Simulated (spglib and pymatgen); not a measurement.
# CeAl4Ge2Au in R-3m

Space group R-3m, hexagonal axes (No. 166); a = b = 4.264 Å, c = 31.470 Å, α = β = 90.00°, γ = 120.00°

| atom | site | symmetry | x | y | z |
|---|---|---|---|---|---|
| Ce | 3b | -3m | 0.0000 | 0.0000 | 0.5000 |
| Al | 6c | 3m | 0.0000 | 0.0000 | 0.0834 |
| Al | 6c | 3m | 0.0000 | 0.0000 | 0.3076 |
| Ge | 6c | 3m | 0.0000 | 0.0000 | 0.2237 |
| Au | 3a | -3m | 0.0000 | 0.0000 | 0.0000 |

Question: Do the factor-group analysis of the Γ-point phonons.

Answer: Point group -3m, 8 atoms in the primitive cell, 24 modes. Γ = 3A1g + 3Eg + 5A2u + 5Eu. Acoustic: A2u + Eu. IR active: 4A2u + 4Eu. Raman active: 3A1g + 3Eg. Silent: none. (Labels as in phonopy's character tables, standard setting.)

Question: Which tensor components does the point group allow?

Answer: Point group: -3m
Centre of inversion: yes
Chiral (Sohncke) group: no
Spontaneous polarisation: forbidden
Dielectric tensor: 2 independent; non-zero ε11, ε22, ε33
Piezoelectric tensor: all zero
Elastic tensor: 6 independent; non-zero C11, C12, C13, C14, C22, C23, C24, C33, C44, C55, C56, C66

(Cartesian frame: a along x, b in the xy plane; Voigt indices.)

The structure is the DFT-relaxed one (GGA, GGA+U or r2SCAN) of Materials Project entry mp-12017. Worked out with spglib and pymatgen to 0.01 Å.
